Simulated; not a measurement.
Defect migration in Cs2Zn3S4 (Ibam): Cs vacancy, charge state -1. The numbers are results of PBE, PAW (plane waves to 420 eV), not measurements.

Cell of 72 host sites held at the relaxed PBE lattice; the Γ point alone; Fermi-Dirac width 0.01 eV, spin-restricted; finite-size errors left in. Static, classical nuclei. Spin-orbit coupling is left out. The charge state is imposed; whether it is stable for some Fermi level was not computed. Forms of the defect that were not tried may lie lower.

Image 2 of the converged band (a nearby Cs atom hops onto the vacant site), 0.41 eV above the start, with the true forces in eV/Å:

```xyz
71
Lattice="11.805 0.000 0.000 0.000 11.483 0.000 0.000 0.000 14.109" Properties=species:S:1:pos:R:3:forces:R:3 pbc="T T T"
Cs    10.514    10.229    -0.002   -0.0293   -0.0307    0.0009
Cs     2.470     0.444     0.000   -0.3066    0.2793   -0.0033
Cs     7.097     1.194     0.005   -0.0261   -0.0157   -0.0049
Cs     1.673     7.246     0.002    0.0214    0.0227   -0.0023
Cs     7.341     7.260     0.000   -0.0073    0.0036    0.0005
Cs     4.273     4.290    -0.003    0.0143    0.0136    0.0021
Cs    10.327     4.248    -0.001   -0.0042    0.0062   -0.0002
Zn     0.008     5.728    10.575    0.0119    0.0023    0.0027
Zn     5.894     5.755    10.566    0.0061   -0.0084    0.0067
Zn     0.003     5.728     3.532    0.0175   -0.0014   -0.0012
Zn     5.892     5.755     3.542    0.0020   -0.0061    0.0007
Zn     2.961     3.180    10.519    0.0104   -0.0130    0.0035
Zn     8.863     3.158    10.577    0.0041   -0.0018   -0.0020
Zn     2.946     8.288     3.595    0.0081    0.0025    0.0017
Zn     8.844     8.324     3.538    0.0077   -0.0055    0.0007
Zn     2.948     8.289    10.516    0.0098   -0.0016   -0.0065
Zn     8.847     8.325    10.569    0.0054   -0.0076    0.0003
Zn     2.959     3.180     3.588    0.0092   -0.0157    0.0022
Zn     8.858     3.158     3.532    0.0066    0.0007    0.0007
S      4.586     7.273     2.261    0.0091   -0.0067    0.0002
S     10.521     7.285     2.244   -0.0013    0.0050   -0.0002
S      1.320     4.193    11.860    0.0045   -0.0079    0.0138
S      7.185     4.198    11.863    0.0003   -0.0005   -0.0003
S      1.317     4.192     2.248    0.0040   -0.0028   -0.0145
S      7.182     4.199     2.247    0.0016   -0.0047   -0.0013
S      4.589     7.273    11.849    0.0068   -0.0045   -0.0019
S     10.525     7.286    11.862   -0.0008   -0.0022    0.0047
S      4.615     4.239     4.900   -0.0001   -0.0007   -0.0057
S     10.519     4.198     4.830   -0.0009   -0.0093   -0.0023
S      1.283     7.236     9.210   -0.0003   -0.0085    0.0071
S      7.188     7.285     9.271    0.0082    0.0049   -0.0057
S      1.279     7.236     4.897   -0.0001   -0.0083   -0.0063
S      7.186     7.287     4.838    0.0079   -0.0014    0.0031
S      4.618     4.239     9.210    0.0019   -0.0054    0.0025
S     10.522     4.197     9.278   -0.0001   -0.0082    0.0003
Cs     1.549     4.364     7.054   -0.0012   -0.0076   -0.0007
Cs     7.484     4.379     7.056    0.0007   -0.0035   -0.0019
Cs     4.348     7.116     7.055    0.0063   -0.0002   -0.0001
Cs    10.218     7.108     7.053    0.0019    0.0028    0.0017
Cs     4.524     1.399     7.054   -0.0010   -0.0035    0.0008
Cs    10.439     1.404     7.051    0.0027   -0.0041    0.0033
Cs     1.371    10.084     7.056    0.0054   -0.0022   -0.0011
Cs     7.268    10.082     7.055    0.0027   -0.0020    0.0005
Zn     2.958    -0.011     3.656    0.0214   -0.0142   -0.0163
Zn     8.854     0.002     3.584    0.0022   -0.0065   -0.0108
Zn     2.965    -0.011    10.454    0.0079   -0.0156    0.0114
Zn     8.857     0.003    10.526    0.0024   -0.0103    0.0079
Zn    -0.048     8.849     3.634    0.0043    0.0067   -0.0142
Zn     5.876     8.915     3.494    0.0068   -0.0085   -0.0025
Zn     0.020     2.570    10.611   -0.0029   -0.0027   -0.0067
Zn     5.957     2.638    10.468   -0.0010   -0.0108    0.0074
Zn     0.017     2.570     3.496   -0.0026   -0.0062    0.0100
Zn     5.952     2.638     3.642    0.0099   -0.0100   -0.0076
Zn    -0.046     8.849    10.473    0.0060    0.0083    0.0117
Zn     5.879     8.915    10.615    0.0102   -0.0081    0.0045
S      1.649     1.560     9.226    0.0027   -0.0071    0.0073
S      7.603     1.558     9.197    0.0050    0.0008    0.0028
S      4.256     9.913     4.895    0.0000   -0.0024   -0.0018
S     10.112     9.929     4.908    0.0145   -0.0038   -0.0004
S      4.259     9.912     9.214    0.0034   -0.0030    0.0024
S     10.115     9.929     9.199    0.0115   -0.0004    0.0025
S      1.645     1.560     4.882   -0.0024    0.0018   -0.0085
S      7.600     1.558     4.912    0.0023    0.0003   -0.0042
S      1.624     9.910    11.700    0.0246   -0.0015    0.0272
S      7.591     9.952    11.841    0.0027    0.0028   -0.0061
S      4.307     1.548     2.416    0.0014   -0.0174   -0.0165
S     10.122     1.527     2.257    0.0094   -0.0059   -0.0040
S      4.309     1.549    11.693    0.0054   -0.0146    0.0194
S     10.126     1.527    11.851    0.0065   -0.0067    0.0050
S      1.622     9.910     2.407    0.0222   -0.0078   -0.0218
S      7.587     9.952     2.268    0.0070    0.0008    0.0035
```
